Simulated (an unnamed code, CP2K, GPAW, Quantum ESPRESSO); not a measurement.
La2Ni2I (P1, 5 atoms in the cell) computed with different codes at matched settings

Self-consistent single point, at a second geometry (lattice scaled by 0.98). First geometry:

```xyz
5
Lattice="4.1222 0.0000 0.0000 -2.0611 3.5699 0.0000 0.0000 0.0000 8.8589" Properties=species:S:1:pos:R:3 pbc="T T T"
La    -0.0186     0.0380     1.8233
La    -0.1019    -0.0137     7.0098
Ni     0.0247     2.3327    -0.0200
Ni     2.1133     1.2113     0.0192
I      2.1047     1.1916     4.4560
```

Shared settings, as the unnamed code writes them: kpoints.mp_grid.grid = 5 5 2; scf.occupations.method = gaussian; scf.occupations.width = 0.1 eV. Potentials and cutoffs stand in the table.

```
code                                                                                             model  ΔF from the first geometry (meV/atom)  pressure (GPa)  largest force (eV/Å)       cutoff
----------------  ------------------------------------------------------------------------------------  -------------------------------------  --------------  --------------------  -----------
GPAW                                     LDA (Perdew-Wang 92), GPAW PAW datasets LDA (gpaw-data 1.0.1)                                  -21.3           -0.12                 0.526       850 eV
Quantum ESPRESSO                                   LDA (PZ), GBRV 1.5 ultrasoft (LDA) pseudopotentials                                  -23.5           -0.44                 0.516        50 Ry
unnamed                                                            LDA (PW92), PAW files made with PBE                                  -24.6           -0.56                 0.505       420 eV
CP2K              LDA (Pade form), GPW, DZVP-MOLOPT-SR-GTH basis, GTH-PADE potentials (GTH_POTENTIALS)                                  -17.3            0.39                 0.536  grid 600 Ry
```

Size of the force on each atom (eV/Å): Sizes of forces hide their directions.

```csv
code,La1,La2,Ni3,Ni4,I5
GPAW,0.279,0.216,0.467,0.526,0.187
Quantum ESPRESSO,0.259,0.205,0.460,0.516,0.186
unnamed code,0.236,0.194,0.451,0.505,0.185
CP2K,0.403,0.315,0.461,0.536,0.200
```

On the unnamed code's run: spin-orbit coupling is off. Spin polarisation is off; with an odd number of electrons in the cell that forces a metal, and a magnetic state may lie lower.

The spread over the programs that give each value: ΔF from the first geometry within 7.3 meV/atom; pressure within 0.95 GPa; largest force within 0.031 eV/Å.

CP2K uses small atom-centred bases, whose incompleteness enters pressures, forces and empty levels differently from a plane-wave cutoff. The unnamed code's pressure is given at a fixed set of plane waves, as the other plane-wave codes print theirs. The same LDA comes in different parametrisations, which differ slightly. In the force vectors, CP2K (by 0.176) lies more than 0.08 eV/Å from the median of the plane-wave programs.

The shared mesh is coarse (it stands for a supercell whose shortest vector is 17 Å), so the values are not converged in it.

The starting cell comes from a database of computed structures (which also holds hypothetical and non-ambient phases and stackings), without a prior relaxation at this level. Its atoms were displaced at random from the sites of space group no. 187. For this run, on top of that: lattice scaled by 0.98.

Keys are those of the unnamed code.
